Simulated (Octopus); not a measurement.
An Octopus 16.4 ground-state input and what it produces.

```
CalculationMode = gs
UnitsOutput = eV_Angstrom
PseudopotentialSet = pseudodojo_lda
XCFunctional = lda_x + lda_c_pw
Radius = 4.5*angstrom
Spacing = 0.16*angstrom
MaximumIter = 120
%Coordinates
 "N" | 1.1545*angstrom | 0.0275*angstrom | -0.6837*angstrom
 "C" | 0.0000*angstrom | 0.0001*angstrom | 0.0221*angstrom
 "N" | -1.1545*angstrom | -0.0275*angstrom | -0.6838*angstrom
 "S" | 0.0000*angstrom | 0.0000*angstrom | 1.6686*angstrom
 "H" | 1.1638*angstrom | -0.1817*angstrom | -1.6685*angstrom
 "H" | 2.0048*angstrom | -0.1144*angstrom | -0.1658*angstrom
 "H" | -1.1636*angstrom | 0.1817*angstrom | -1.6686*angstrom
 "H" | -2.0048*angstrom | 0.1145*angstrom | -0.1660*angstrom
%
```

Standard output (machine lines, clocks, some sections and iterations left out):

```
Running octopus

Version                : 16.4
Configuration options  :  openmp mpi libxc_fxc libxc_kxc
Optional libraries     : libvdwxc metis scalapack

************************** Calculation Mode **************************
Input: [CalculationMode = gs]
**********************************************************************

Input: [SpinComponents = unpolarized]

******************************* Space ********************************
Octopus will run in 3 dimension(s).
Octopus will treat the system as periodic in 0 dimension(s).
**********************************************************************

Input: [AllElectronType = no]
Input: [PseudopotentialSet = pseudodojo_lda]
Reading Coordinates from Coordinates block

****************************** Species *******************************
  Species 'N'
    type             : pseudopotential
    file             : 'N.upf'
    file format      : UPF2
    valence charge   : 5.0
    atomic number    :   7
    form on file     : kleinman-bylander
    lmax             : 1
    llocal           : -1
    projectors per l : 2
    total projectors : 4
    application form : kleinman-bylander
    orbitals         :  4
    bound orbitals   :  4

  Species 'C'
    type             : pseudopotential
    file             : 'C.upf'
    file format      : UPF2
    valence charge   : 4.0
    atomic number    :   6
    form on file     : kleinman-bylander
    lmax             : 1
    llocal           : -1
    projectors per l : 2
    total projectors : 4
    application form : kleinman-bylander
    orbitals         :  4
    bound orbitals   :  4

  Species 'S'
    type             : pseudopotential
    file             : 'S.upf'
    file format      : UPF2
    valence charge   : 6.0
    atomic number    :  16
    form on file     : kleinman-bylander
    lmax             : 2
    llocal           : -1
    projectors per l : 2
    total projectors : 6
    application form : kleinman-bylander
    orbitals         :  4
    bound orbitals   :  4

  Species 'H'
    type             : pseudopotential
    file             : 'H.upf'
    file format      : UPF2
    valence charge   : 1.0
    atomic number    :   1
    form on file     : kleinman-bylander
    lmax             : 1
    llocal           : -1
    projectors per l : 2
    total projectors : 4
    application form : kleinman-bylander
    orbitals         :  1
    bound orbitals   :  1

**********************************************************************

Input: [CurvMethod = curv_affine]
Input: [DerivativesStencil = stencil_star]
Input: [SmearingFunction = semiconducting]
Input: [SymmetrizeDensity = no]

******************************* States *******************************
Total electronic charge  =       24.000
Number of states         =       12
States block-size        =        4
**********************************************************************

******************************** Grid ********************************
Simulation Box:
  Type = minimum
  Radius  [A] =   4.500
Main mesh:
  Spacing [A] = ( 0.160, 0.160, 0.160)    volume/point [A^3] =      0.00410
  # inner mesh =     197110
  # total mesh =     261033
  Grid Cutoff [eV] =  1468.867681    Grid Cutoff [Ry] =   107.959793
**********************************************************************

Input: [StatesPack = yes]
Input: [StatesOrthogonalization = cholesky_serial]

**************************** Theory Level ****************************
Input: [TheoryLevel = kohn_sham]

Exchange-correlation:
  Exchange
    Slater exchange (LDA)
    [1] P. A. M. Dirac.,  Math. Proc. Cambridge Philos. Soc. 26, 376 (1930)
    [2] F. Bloch.,  Z. Phys. 57, 545 (1929)
  Correlation
    Perdew & Wang (LDA)
    [1] J. P. Perdew and Y. Wang.,  Phys. Rev. B 45, 13244 (1992)

**********************************************************************

****************************** Hartree *******************************
Input: [DressedOrbitals = no]
The chosen Poisson solver is 'interpolating scaling functions'
**********************************************************************

Input: [FilterPotentials = filter_TS]
Info: Pseudopotential for N
  Radii for localized parts:
    local part     =  1.2 A
    non-local part =  1.1 A
    orbitals       =  4.2 A

Info: Pseudopotential for C
  Radii for localized parts:
    local part     =  1.2 A
    non-local part =  1.0 A
    orbitals       =  4.8 A

Info: Pseudopotential for S
  Radii for localized parts:
    local part     =  1.2 A
    non-local part =  1.3 A
    orbitals       =  4.6 A

Info: Pseudopotential for H
  Radii for localized parts:
    local part     =  1.0 A
    non-local part =  0.8 A
    orbitals       =  4.6 A

Input: [RelativisticCorrection = non_relativistic]
Input: [DFTULevel = dft_u_none]
Input: [MagneticConstrain = 0]

Info: Generating external potential
Input: [InteractionTiming = timing_exact]
Info: Could not find 'restart/gs' directory for restart.
Info: No restart information will be read.

**************************** Eigensolver *****************************
Input: [Eigensolver = cg]
Input: [Preconditioner = pre_filter]
Input: [PreconditionerFilterFactor = 0.5000]
Input: [SubspaceDiagonalization = standard]
**********************************************************************

Input: [MixField = potential] (what to mix during SCF cycles)
Input: [MixingScheme = broyden]
Info: Mixing uses    4 steps and restarts after   20 steps.
Input: [LCAOStart = lcao_states]
Input: [LCAOScaleFactor = 1.000]
Input: [LCAOMaximumOrbitalRadius = 10.58 A]
Info: Double-precision storage for     8 extra orbitals will be allocated.
Info: Unnormalized total charge =     23.998969
Info: Renormalized total charge =     24.000000
Info: Setting up Hamiltonian.
Info: Performing initial LCAO calculation with     20 orbitals.
Info: Getting Hamiltonian matrix elements.

Eigenvalues [eV]
 #st  Spin   Eigenvalue      Occupation
   1   --   -28.068399       2.000000
   2   --   -25.956303       2.000000
   3   --   -21.313504       2.000000
   4   --   -18.578761       2.000000
   5   --   -17.376207       2.000000
   6   --   -16.432716       2.000000
   7   --   -15.583427       2.000000
   8   --   -13.485940       2.000000
   9   --   -11.846839       2.000000
  10   --   -11.159561       2.000000
  11   --    -8.341065       2.000000
  12   --    -7.802205       2.000000
Info: Ground-state restart information will be written to 'restart/gs'.
Info: SCF using real wavefunctions.
Info: Starting SCF iteration.

*********************** SCF CYCLE ITER #    1 ************************
 etot  = -1.25374362E+03 abs_ev   =  1.43E+01 rel_ev   =  3.53E-02
 ediff =        4.61E+01 abs_dens =  4.62E+00 rel_dens =  1.92E-01
Matrix vector products: 78
Converged eigenvectors: 0

#  State  Eigenvalue [eV]  Occupation    Error
      1      -28.886853    2.000000   ( 8.0E-02)
      2      -26.787263    2.000000   ( 7.9E-02)
      3      -22.007601    2.000000   ( 9.0E-02)
      4      -19.486519    2.000000   ( 9.8E-02)
      5      -18.234456    2.000000   ( 1.1E-01)
      6      -17.281053    2.000000   ( 1.0E-01)
      7      -16.327647    2.000000   ( 1.1E-01)
      8      -13.974166    2.000000   ( 7.5E-02)
      9      -12.294534    2.000000   ( 6.0E-02)
     10      -11.322526    2.000000   ( 4.1E-02)
     11       -8.529765    2.000000   ( 4.1E-02)
     12       -7.979722    2.000000   ( 3.7E-02)

**********************************************************************

*********************** SCF CYCLE ITER #    2 ************************
 etot  = -1.18157013E+03 abs_ev   =  4.87E+01 rel_ev   =  1.36E-01
 ediff =        2.65E+00 abs_dens =  1.09E+00 rel_dens =  4.53E-02
Matrix vector products: 129
Converged eigenvectors: 0

#  State  Eigenvalue [eV]  Occupation    Error
      1      -26.494088    2.000000   ( 1.6E-02)
      2      -24.206817    2.000000   ( 1.4E-02)
      3      -20.240532    2.000000   ( 1.5E-02)
      4      -17.321435    2.000000   ( 1.6E-02)
      5      -15.963639    2.000000   ( 1.6E-02)
      6      -15.258057    2.000000   ( 1.8E-02)
      7      -13.998139    2.000000   ( 1.5E-02)
      8      -11.961668    2.000000   ( 1.5E-02)
      9      -10.903464    2.000000   ( 1.1E-02)
     10       -8.693050    2.000000   ( 1.7E-02)
     11       -7.053219    2.000000   ( 1.3E-02)
     12       -6.692621    2.000000   ( 6.6E-03)

**********************************************************************

*********************** SCF CYCLE ITER #    3 ************************
 etot  = -1.05875201E+03 abs_ev   =  5.85E+01 rel_ev   =  1.96E-01
 ediff =        4.51E+00 abs_dens =  1.46E+00 rel_dens =  6.07E-02
Matrix vector products: 79
Converged eigenvectors: 0

#  State  Eigenvalue [eV]  Occupation    Error
      1      -23.653126    2.000000   ( 2.0E-02)
      2      -21.401625    2.000000   ( 2.2E-02)
      3      -17.647876    2.000000   ( 1.9E-02)
      4      -14.759030    2.000000   ( 2.2E-02)
      5      -13.353451    2.000000   ( 2.6E-02)
      6      -13.004054    2.000000   ( 2.4E-02)
      7      -11.399730    2.000000   ( 2.8E-02)
      8       -9.533166    2.000000   ( 2.0E-02)
      9       -8.734547    2.000000   ( 2.0E-02)
     10       -6.135464    2.000000   ( 3.1E-02)
     11       -5.084724    2.000000   ( 2.8E-02)
     12       -4.807519    2.000000   ( 2.2E-02)

**********************************************************************

[...]

*********************** SCF CYCLE ITER #   18 ************************
 etot  = -1.09224417E+03 abs_ev   =  1.20E-04 rel_ev   =  3.80E-07
 ediff =        1.45E-05 abs_dens =  2.29E-05 rel_dens =  9.53E-07
Matrix vector products: 240
Converged eigenvectors: 0

#  State  Eigenvalue [eV]  Occupation    Error
      1      -24.620206    2.000000   ( 2.1E-06)
      2      -22.312809    2.000000   ( 2.7E-07)
      3      -18.224139    2.000000   ( 7.1E-07)
      4      -15.505105    2.000000   ( 4.9E-07)
      5      -14.138602    2.000000   ( 3.7E-07)
      6      -13.550517    2.000000   ( 4.3E-07)
      7      -12.189099    2.000000   ( 8.9E-07)
      8      -10.375526    2.000000   ( 3.7E-07)
      9       -9.045982    2.000000   ( 3.1E-06)
     10       -7.092616    2.000000   ( 1.0E-06)
     11       -5.404947    2.000000   ( 3.8E-07)
     12       -4.994452    2.000000   ( 3.5E-07)

**********************************************************************

*********************** SCF CYCLE ITER #   19 ************************
 etot  = -1.09224435E+03 abs_ev   =  4.87E-05 rel_ev   =  1.55E-07
 ediff =        6.52E-06 abs_dens =  8.20E-06 rel_dens =  3.42E-07
Matrix vector products: 208
Converged eigenvectors: 1

#  State  Eigenvalue [eV]  Occupation    Error
      1      -24.620207    2.000000   ( 8.0E-08)
      2      -22.312810    2.000000   ( 1.4E-07)
      3      -18.224135    2.000000   ( 1.4E-07)
      4      -15.505104    2.000000   ( 9.5E-08)
      5      -14.138602    2.000000   ( 9.3E-08)
      6      -13.550514    2.000000   ( 1.1E-07)
      7      -12.189100    2.000000   ( 1.0E-07)
      8      -10.375527    2.000000   ( 8.0E-08)
      9       -9.045973    2.000000   ( 6.6E-07)
     10       -7.092618    2.000000   ( 6.7E-07)
     11       -5.404941    2.000000   ( 1.5E-07)
     12       -4.994443    2.000000   ( 1.1E-07)

**********************************************************************

Info: SCF converged in   19 iterations

Info: Number of matrix-vector products:       3035

Octopus emitted 2 warnings.

** Warning:
**   Unable to read wavefunctions. Starting from scratch!

** Warning:
**   Some of the states are not fully converged!
```

The forces sum to 0.07 eV/Å instead of zero, an egg-box error of this spacing. Totals on a real-space grid carry a discretisation error, and compare only at equal spacing and potentials.
